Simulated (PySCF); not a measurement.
Gas-phase reaction: Ga(CH₃)₃ → GaH + C₃H₄ (propyne) + 2 H₂

Method: PySCF energies plus ideal-gas RRHO corrections (1 bar). † marks an energy on the PBE0/def2-TZVP geometry and frequencies; other levels use their own. CCSD(T) freezes the core. 6-31G* has spherical d functions here. All species are closed-shell singlets. B3LYP is the form with VWN-RPA correlation. Ga: all electrons, no relativistic terms. Methyl groups turn as free rotors in Ga(CH₃)₃. GaH: computed as isolated molecules; such fragments, hydroxides, amides, oligomers or adducts are transient or little studied in the gas. CCSD(T) isn't extrapolated to the basis-set limit. The harmonic model lacks anharmonicity and excited electronic states, which grow with temperature; levels with a mode under 35 cm⁻¹ are left out.

ΔH° and ΔS° at 298 K: B3LYP/6-31G* 389 kJ, 352 J/K; CCSD(T)/def2-SVP† 410 kJ, 351 J/K; HF/def2-TZVP† 372 kJ, 351 J/K; PBE0/def2-QZVP† 452 kJ, 351 J/K; PBE0/def2-SVP† 467 kJ, 351 J/K.

### Question
With the heat capacities included, give log10 K (1 bar) at 1000, 1400, 1600, 1800, 2500 K from B3LYP/6-31G*, CCSD(T)/def2-SVP†, HF/def2-TZVP†, PBE0/def2-QZVP†, PBE0/def2-SVP†.

### Answer
```csv
T (K),B3LYP/6-31G*,CCSD(T)/def2-SVP†,HF/def2-TZVP†,PBE0/def2-QZVP†,PBE0/def2-SVP†
1000,-1.3,-2.5,-0.5,-4.7,-5.5
1400,4.7,3.7,5.1,2.2,1.6
1600,6.5,5.7,6.9,4.3,3.8
1800,7.9,7.1,8.2,5.9,5.5
2500,11.0,10.4,11.2,9.6,9.2
```
